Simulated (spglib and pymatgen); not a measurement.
KRb2RhF6 in Fm-3m

Space group Fm-3m (No. 225); a = 9.085 Å, b = 9.085 Å, c = 9.085 Å, α = 90.00°, β = 90.00°, γ = 90.00°

| atom | site | symmetry | x | y | z |
|---|---|---|---|---|---|
| K | 4b | m-3m | 0.5000 | 0.5000 | 0.5000 |
| Rb | 8c | -43m | 0.2500 | 0.2500 | 0.2500 |
| Rh | 4a | m-3m | 0.0000 | 0.0000 | 0.0000 |
| F | 24e | 4m.m | 0.0000 | 0.0000 | 0.2218 |

Question: Generate every atomic position in the conventional cell.

Answer: 40 atoms, in fractional coordinates:

```json
[
 {"atom": "K", "x": "0.0000", "y": "0.0000", "z": "0.5000"},
 {"atom": "K", "x": "0.0000", "y": "0.5000", "z": "0.0000"},
 {"atom": "K", "x": "0.5000", "y": "0.0000", "z": "0.0000"},
 {"atom": "K", "x": "0.5000", "y": "0.5000", "z": "0.5000"},
 {"atom": "Rb", "x": "0.2500", "y": "0.2500", "z": "0.2500"},
 {"atom": "Rb", "x": "0.2500", "y": "0.2500", "z": "0.7500"},
 {"atom": "Rb", "x": "0.2500", "y": "0.7500", "z": "0.2500"},
 {"atom": "Rb", "x": "0.2500", "y": "0.7500", "z": "0.7500"},
 {"atom": "Rb", "x": "0.7500", "y": "0.2500", "z": "0.2500"},
 {"atom": "Rb", "x": "0.7500", "y": "0.2500", "z": "0.7500"},
 {"atom": "Rb", "x": "0.7500", "y": "0.7500", "z": "0.2500"},
 {"atom": "Rb", "x": "0.7500", "y": "0.7500", "z": "0.7500"},
 {"atom": "Rh", "x": "0.0000", "y": "0.0000", "z": "0.0000"},
 {"atom": "Rh", "x": "0.0000", "y": "0.5000", "z": "0.5000"},
 {"atom": "Rh", "x": "0.5000", "y": "0.0000", "z": "0.5000"},
 {"atom": "Rh", "x": "0.5000", "y": "0.5000", "z": "0.0000"},
 {"atom": "F", "x": "0.0000", "y": "0.0000", "z": "0.2218"},
 {"atom": "F", "x": "0.0000", "y": "0.0000", "z": "0.7782"},
 {"atom": "F", "x": "0.0000", "y": "0.2218", "z": "0.0000"},
 {"atom": "F", "x": "0.0000", "y": "0.2782", "z": "0.5000"},
 {"atom": "F", "x": "0.0000", "y": "0.5000", "z": "0.2782"},
 {"atom": "F", "x": "0.0000", "y": "0.5000", "z": "0.7218"},
 {"atom": "F", "x": "0.0000", "y": "0.7218", "z": "0.5000"},
 {"atom": "F", "x": "0.0000", "y": "0.7782", "z": "0.0000"},
 {"atom": "F", "x": "0.2218", "y": "0.0000", "z": "0.0000"},
 {"atom": "F", "x": "0.2218", "y": "0.5000", "z": "0.5000"},
 {"atom": "F", "x": "0.2782", "y": "0.0000", "z": "0.5000"},
 {"atom": "F", "x": "0.2782", "y": "0.5000", "z": "0.0000"},
 {"atom": "F", "x": "0.5000", "y": "0.0000", "z": "0.2782"},
 {"atom": "F", "x": "0.5000", "y": "0.0000", "z": "0.7218"},
 {"atom": "F", "x": "0.5000", "y": "0.2218", "z": "0.5000"},
 {"atom": "F", "x": "0.5000", "y": "0.2782", "z": "0.0000"},
 {"atom": "F", "x": "0.5000", "y": "0.5000", "z": "0.2218"},
 {"atom": "F", "x": "0.5000", "y": "0.5000", "z": "0.7782"},
 {"atom": "F", "x": "0.5000", "y": "0.7218", "z": "0.0000"},
 {"atom": "F", "x": "0.5000", "y": "0.7782", "z": "0.5000"},
 {"atom": "F", "x": "0.7218", "y": "0.0000", "z": "0.5000"},
 {"atom": "F", "x": "0.7218", "y": "0.5000", "z": "0.0000"},
 {"atom": "F", "x": "0.7782", "y": "0.0000", "z": "0.0000"},
 {"atom": "F", "x": "0.7782", "y": "0.5000", "z": "0.5000"}
]
```

Structure: Materials Project mp-14036, relaxed with DFT. Worked out with spglib and pymatgen to 0.01 Å.
